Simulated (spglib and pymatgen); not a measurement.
## Ti$_{5}$Te$_{4}$ in I4/m

Space group I4/m (No. 87); a = 10.1979 Å, b = 10.1979 Å, c = 3.7580 Å, α = 90.00°, β = 90.00°, γ = 90.00°

| atom | site | symmetry | x | y | z |
|---|---|---|---|---|---|
| Ti | 2a | 4/m.. | 0.0000 | 0.0000 | 0.0000 |
| Ti | 8h | m.. | 0.3139 | 0.3790 | 0.0000 |
| Te | 8h | m.. | 0.0601 | 0.2778 | 0.0000 |

**Question.** Which tensor components does the point group allow?

**Answer.** 
| Property | Value |
|---|---|
| Point group | 4/m |
| Centre of inversion | yes |
| Chiral (Sohncke) group | no |
| Spontaneous polarisation | forbidden |
| Dielectric tensor | 2 independent; non-zero ε11, ε22, ε33 |
| Piezoelectric tensor | all zero |
| Elastic tensor | 7 independent; non-zero C11, C12, C13, C16, C22, C23, C26, C33, C44, C55, C66 |

(Cartesian frame: a along x, b in the xy plane; Voigt indices.)

Coordinates from mp-7498 of the Materials Project (computed, not measured). Analysis: spglib and pymatgen, 0.01 Å.
